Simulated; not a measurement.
DFT, PBE, plane waves, the program's default PAW files: a series of growing systems, each on 88 threads. The k mesh and basis are held over the series and aren't claimed converged, least of all for the small cells.

```yaml
task: single point
k mesh: 1×1×1
hamiltonian.xc: pbe
kind_of_files: paw
scf.occupations.method: fixed
output.forces: true
memory maximum (--max-ram): 200GiB
accuracy: medium (default)
basis.precision: auto (default)
basis.xc_grid: 2 (default)
scf.eigensolver.kind: auto (default)
scf.mixing.algorithm: auto (default)
scf.mixing.preconditioner: auto (default)
scf.lower_state_search: light (default)
```

It runs on a single node (Arm Neoverse V2, 96 cores on 1 socket, no SMT, 1 L3 cache group).

Wall times, medians of two to five repeats, each run alone on the node (launch to exit). Unless noted, each process is bound to its own block of adjacent cores. The times hold for this build (release build for Arm (Neoverse V2), one process with threads). Scratch files lie in a memory file system.

Measured:

```csv
system,bands at the start,electrons,plane waves at Γ,SCF iterations,wall time,peak memory
"diamond-structure Si, atoms displaced (Si8), 8 atoms",24,32,3119,8,0.277 s,0.37 GiB
"diamond-structure Si, atoms displaced (Si64), 64 atoms",192,256,25173,6,0.796 s,1.7 GiB
"diamond-structure Si, atoms displaced (Si216), 216 atoms",648,864,84727,6,4.66 s,8.1 GiB
```

Still to run:

| system | bands at the start | electrons | plane waves at Γ |
|---|---|---|---|
| diamond-structure Si, atoms displaced (Si512), 512 atoms | 1536 | 2048 | 200477 |

Q: Estimate time and memory of the remaining systems.

A: The two largest measured give a power of ln(4.66/0.796) / ln(216/64) = 1.45 in the count of atoms; the table sets what it predicts beside the runs.

```tsv
system	time by that power	SCF iterations	wall time	peak memory
diamond-structure Si, atoms displaced (Si512), 512 atoms	16 s	7	33.7 s	28 GiB
```

From the smallest system to the largest the time grows as the power 1.2 of the count of atoms; from step to step the powers are 0.5, 1.5, 2.3. In the smallest, launch, exit and the like take 0.091 s of the 0.28 s. The largest part is start and exit outside the program's clock (33 %) in the smallest system and band solves (diag) (79 %) in the largest.

Keys are those of the program.
